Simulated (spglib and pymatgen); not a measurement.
```cif
data_F48O16Ru8
_chemical_formula_sum 'Ru8 O16 F48'
_space_group_name_H-M_alt 'Ia-3'
_space_group_IT_number 206
_space_group_name_Hall '-I 2b 2c 3'
_cell_length_a 10.67927
_cell_length_b 10.67927
_cell_length_c 10.67927
_cell_angle_alpha 90.000
_cell_angle_beta 90.000
_cell_angle_gamma 90.000
loop_
_atom_site_label
_atom_site_type_symbol
_atom_site_symmetry_multiplicity
_atom_site_Wyckoff_symbol
_atom_site_fract_x
_atom_site_fract_y
_atom_site_fract_z
_atom_site_occupancy
Ru1 Ru 8 a 0.00000 0.00000 0.00000 1
O1 O 16 c 0.21768 0.21768 0.21768 1
F1 F 48 e 0.05626 0.40170 0.13393 1
```

**Question.** Which lines does a powder of this crystal give with Co Kα radiation (λ = 1.79026 Å)?

**Answer.** Simulated powder pattern, Co Kα, λ = 1.79026 Å (kinematic, ideal powder, no thermal factors, no anomalous dispersion; the 30 strongest lines at most, above 1 %, up to 2θ = 90°):

```tsv
2θ (°)	I/Imax (%)	hkl
19.30	74	(200)
27.43	100	(220)
33.76	11	(222)
36.56	2.0	(312)+(321)
39.18	3.9	(400)
41.66	5.2	(411)
44.03	8.2	(420)+(402)
46.30	7.3	(332)
48.49	29	(422)
50.60	3.6	(413)+(431)
54.66	1.3	(512)+(521)
56.61	13	(440)
60.39	15	(442)+(600)
62.22	1.3	(611)+(523)
64.03	11	(620)+(602)
67.56	8.2	(622)
69.29	1.4	(613)+(631)
71.00	3.6	(444)
72.70	1.3	(534)+(543)
74.38	9.0	(640)+(604)
76.04	1.2	(721)+(712)
77.69	15	(642)+(624)
82.60	1.8	(651)+(732)
84.22	1.3	(800)
87.45	9.2	(644)+(802)
```

Coordinates from mp-505242 of the Materials Project (computed, not measured). Analysis: spglib and pymatgen, 0.01 Å.
